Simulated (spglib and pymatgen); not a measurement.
Simulated powder pattern, Cu Kα, λ = 1.54184 Å (kinematic, ideal powder, no thermal factors, no anomalous dispersion; the 14 strongest lines at most, above 1 %, up to 2θ = 90°):

```
2θ (°)  I/Imax (%)
------  ----------
7.66           100
15.36           29
20.69           32
25.23           86
26.49           34
28.05           75
28.35           23
28.38           68
28.59           28
29.76           25
29.90           28
31.01           41
38.46           55
43.64           26
```

### Question
To which candidate does the pattern belong?
A) Na2LaSiO5, Pnma (No. 62), a = 9.5927 Å, b = 7.5496 Å, c = 6.7501 Å, α = β = γ = 90.00°
B) La2SiSeO4, Pbcm (No. 57), a = 6.2991 Å, b = 7.3331 Å, c = 11.2123 Å, α = β = γ = 90.00°
C) La4V5(Si2O11)2, C2/m (No. 12), a = 13.6278 Å, b = 5.7308 Å, c = 11.2363 Å, α = γ = 90.00°, β = 100.61°
D) La2Si(IO2)2, P-1 (No. 2), a = 8.5825 Å, b = 8.5971 Å, c = 12.2848 Å, α = 107.62°, β = 99.34°, γ = 90.09°

### Answer
D, La2Si(IO2)2, P-1 (No. 2), a = 8.5825 Å, b = 8.5971 Å, c = 12.2848 Å, α = 107.62°, β = 99.34°, γ = 90.09°

Other candidates: La2SiSeO4, DFT-relaxed, Materials Project mp-17834; La4V5(Si2O11)2, DFT-relaxed, Materials Project mp-19030; Na2LaSiO5, DFT-relaxed, Materials Project mp-724857.

Coordinates from mp-559088 of the Materials Project (computed, not measured). By spglib and pymatgen, symprec 0.01 Å.
